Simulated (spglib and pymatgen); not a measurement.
# NdTl3: a form to analyse

```
CELL_PARAMETERS angstrom
      4.79514     0.00000     0.00000
      0.00000     4.79514     0.00000
      0.00000     0.00000     4.79514
ATOMIC_POSITIONS crystal
  Nd 0.00000 0.00000 0.00000
  Tl 0.50000 0.50000 0.00000
  Tl 0.00000 0.50000 0.50000
  Tl 0.50000 0.00000 0.50000
```

### Question
Give the reciprocal lattice vectors (with 2π) and the volume of the Brillouin zone.

### Answer
rows in 1/Å:
```
1.3103  0.0000  0.0000
0.0000  1.3103  0.0000
0.0000  0.0000  1.3103
```

Zone volume 2.250 Å⁻³.

### Question
How many irreducible k-points remain of a Γ-centred 10×10×10 mesh, with time reversal?

### Answer
56 of 1000.

### Question
Which high-symmetry points and path would a band plot use?

### Answer
Several could match; the one computed here: the path of Hinuma et al. (seekpath, lattice type cP2): Γ–X, X–M, M–Γ, Γ–R, R–X, R–M.

```tsv
point	k1	k2	k3
Γ	0.0000	0.0000	0.0000
X	0.0000	0.5000	0.0000
M	0.5000	0.5000	0.0000
R	0.5000	0.5000	0.5000
```

Structure: Materials Project mp-569352, relaxed with DFT. Analysis: spglib and pymatgen, 0.01 Å.
